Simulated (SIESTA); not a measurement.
SIESTA 5.4.2, DFT, PBE, numerical atomic orbitals DZP, PseudoDojo PBE standard norm-conserving (rewritten from UPF to PSML): PtSe2, supercell, atoms displaced (from the phase in space group 164, mp-1115) (Se8Pt4), 12 atoms. Basis and mesh were picked for this test and aren't claimed converged.

* **cell**: 7.43, 7.43, 5.82 Å; 90, 90, 120°
* **distance to the nearest atom**: 2.41 to 2.53 Å
* **task**: scf
* **k mesh**: 2×2×4
* **PAO.BasisSize**: DZP
* **PAO.EnergyShift**: 0.01 Ry
* **MeshCutoff**: 300 Ry
* **ElectronicTemperature**: 300 K
* **MaxSCFIterations**: 200
* **SCF.DM.Tolerance**: 0.0001
* **Diag.ParallelOverK**: true
* **SolutionMethod**: diagon (default)
* **Diag.Algorithm**: Divide-and-Conquer (default)
* **SCF.H.Tolerance**: 0.001 eV (default)
* **k-points**: 12
* **basis orbitals**: 220
* **electrons**: 200
* **real-space mesh**: 72×72×64

Settings of this run: SCF.Mixer.Method = Pulay, SCF.Mixer.Weight = 0.02, SCF.Mixer.History = 6, SCF.Mix = Hamiltonian, SCF.Mixer.Variant = stable, SCF.Mixer.Restart = 0; 2 ranks.

| iteration | FreeEng (eV) | dDmax | dHmax (eV) |
|---|---|---|---|
| 1 | -40515.886346 | 0.605359 | 28.004408 |
| 2 | -40528.976468 | 0.035839 | 25.570454 |
| 3 | -40592.057520 | 0.421884 | 2.449056 |
| 4 | -40591.271891 | 0.024901 | 2.915826 |
| 5 | -40592.482365 | 0.101540 | 2.242922 |
| 6 | -40592.332571 | 0.049631 | 1.953097 |
| 7 | -40592.636821 | 0.025707 | 0.953804 |
| 8 | -40592.733721 | 0.014539 | 0.150255 |
| 9 | -40592.736929 | 0.003710 | 0.093799 |
| 10 | -40592.737246 | 0.000842 | 0.043105 |
| 11 | -40592.737533 | 0.001271 | 0.015774 |
| 12 | -40592.737533 | 0.000078 | 0.013556 |
| 13 | -40592.737580 | 0.000597 | 0.007239 |
| 14 | -40592.737582 | 0.000047 | 0.006829 |
| 15 | -40592.737602 | 0.000578 | 0.003857 |
| 16 | -40592.737602 | 0.000026 | 0.003831 |
| 17 | -40592.737605 | 0.000216 | 0.002546 |
| 18 | -40592.737605 | 0.000015 | 0.002400 |
| 19 | -40592.737606 | 0.000028 | 0.001982 |
| 20 | -40592.737606 | 0.000025 | 0.001545 |
| 21 | -40592.737606 | 0.000038 | 0.001180 |
| 22 | -40592.737606 | 0.000022 | 0.001105 |
| 23 | -40592.737606 | 0.000042 | 0.000867 |

It converged after 23 SCF iterations.

The cycle is slow. Which setting should be changed?

Several could match; the one computed here: SCF.Mixer.Weight = 0.25 (11 SCF iterations) or SCF.Mixer.Weight = 0.15 (12 SCF iterations), all else kept. The other changes of this size gave: SCF.Mixer.Weight = 0.5 (13); SCF.Mixer.Weight = 0.8 (15); SCF.Mixer.Weight = 0.05 (16). The first change moves the result by: energy equal as printed, forces (largest component) 0.20 meV/Å, pressure under 0.001 GPa. Counts are of single runs.
